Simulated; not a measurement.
System: CH3 (cation, charge +1), singlet: umbrella (inversion) coordinate, bond length relaxed. Scanned: angle between the C-H bonds and the threefold axis (90 = planar). Other coordinates (C-H bond length) were minimised at B3LYP/def2-TZVP.

- RKS-PBE/aug-cc-pVQZ = restricted PBE/aug-cc-pVQZ run with an electronic-structure code
- MRCISD+Q/cc-pVTZ = FIC MRCISD+Q on CASSCF(6,7)/cc-pVTZ, frozen core
- CCSDT(Q)/cc-pVTZ = CCSDT(Q) on RHF/cc-pVTZ, frozen core
- CCSD(T)/aug-cc-pVQZ = CCSD(T) on RHF/aug-cc-pVQZ, frozen core run with an electronic-structure code

Cost and agreement with CCSD(T)/aug-cc-pVQZ over the 15 points of the scan, with CCSD(T)/aug-cc-pVQZ as yardstick. Costs are rough ratios of core time on shared cores, each with its mean field (Kohn-Sham runs search longer for lower solutions than correlated ones do); the miss is the largest difference from CCSD(T) of the profile after the mean shift, in kcal/mol.

Task: Which is the cheapest of these levels that stays within 0.32 kcal/mol of CCSD(T)/aug-cc-pVQZ?

Result: CCSDT(Q)/cc-pVTZ.

```tsv
level	relative cost	largest difference
RKS-PBE/aug-cc-pVQZ	1	2.1
MRCISD+Q/cc-pVTZ	4	0.4
CCSDT(Q)/cc-pVTZ	10	0.3
```

Costs within a factor of two of each other count as equal.
